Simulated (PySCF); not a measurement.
Si(H)(Me)2(SMe), SMILES CS[SiH](C)C (C₃H₁₀SSi) at its GFN2-xTB optimised geometry (Å):

```
15

Si     0.2685    -0.9373     0.0000
C      2.1600    -0.9373     0.0000
C     -0.4347    -1.8209     1.5303
S     -0.3262     1.1418     0.0000
C     -2.1362     0.9583     0.0513
H     -0.2899    -1.5277    -1.2236
H      2.5421    -1.9524    -0.0211
H      2.5523    -0.4135    -0.8656
H      2.5556    -0.4482     0.8851
H     -1.5199    -1.8710     1.5021
H     -0.1521    -1.3093     2.4471
H     -0.0641    -2.8394     1.5924
H     -2.4635     0.3239    -0.7660
H     -2.4337     0.5357     1.0055
H     -2.5556     1.9524    -0.0592
```

Computed with PBE0/def2-TZVP in PySCF. Cells within 0.4 Å of a nucleus heavier than hydrogen are left out (blank, or x).

Map of the electron localisation function on the plane z = 0.0 Å:

```
|000000000000000000000000000|
|000000000000000000000000000|
|000000000000000000000000000|
|000000000000000000000000000|
|000001200000000000000000000|
|000048971001233100000000000|
|000299995003676410000000000|
|000599997116888630000000000|
|000489998347899740000000000|
|000158997671218730000000000|
|0000145xx881xx5620000000000|
|0000134xx781x06400000000000|
|000014675556788400122100000|
|000013564226887334455310000|
|000001331014300187556520000|
|0000000000010xx199xx5420000|
|0000000000120xx198xx5520000|
|000000000012200187799851000|
|000000000001331145899983000|
|000000000000111012899994000|
|000000000000000001799982000|
|000000000000000000389840000|
|000000000000000000012100000|
|000000000000000000000000000|
|000000000000000000000000000|
|000000000000000000000000000|
|000000000000000000000000000|
```
Scale: ten equal steps from 0.000 (start of '0') to 0.999 (end of '9'), in the order '0123456789'; x runs from -5.00 to 5.00, y from -5.00 (bottom) to 5.00 (top).
